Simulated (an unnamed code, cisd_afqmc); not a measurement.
Species: SiF, charge 1, singlet. SiF+ (parent SMILES F[Si], singlet).
B3LYP-D3(BJ)/def2-TZVP minimum from the unnamed code:
```
Si
F 1 1.5423
```
Charge +1, spin multiplicity 1.

Total energies in cc-pV(D+d)Z, 10 correlated electrons, 6 frozen orbitals. Radicals and triplets start from unrestricted determinants; spin-orbit coupling is neglected. Correlated methods leave the cores frozen. No relativity. The Monte Carlo rows (phaseless AFQMC, CISD trial, step 0.005/hartree) carry one-sigma bars that omit the constraint's bias. Outlying blocks are dropped, and bars are widened where a walk drifts. Over all cases where full CI ran beside it in this data, AFQMC minus full CI had a median of +0.1 mEh and passed +0.4 mEh in a tenth of the cases.

```
method         program         energy (Eh)  minus CCSDTQ (mEh)
----------  ----------  ------------------  ------------------
HF             unnamed          -388.10312              269.91
MP2            unnamed          -388.35272               20.31
CCSD           unnamed          -388.36611                6.92
CCSD(T)        unnamed          -388.37203                1.00
CCSDT(Q)       unnamed          -388.37312               -0.09
CCSDTQ         unnamed          -388.37303                0.00
AFQMC/CISD  cisd_afqmc  -388.3732 ± 0.0006          -0.1 ± 0.6
```

Rough core times of the unnamed code's runs on a shared machine: CCSD(T) under 20 s, CCSDT(Q) under 20 s, CCSDTQ 3 min.
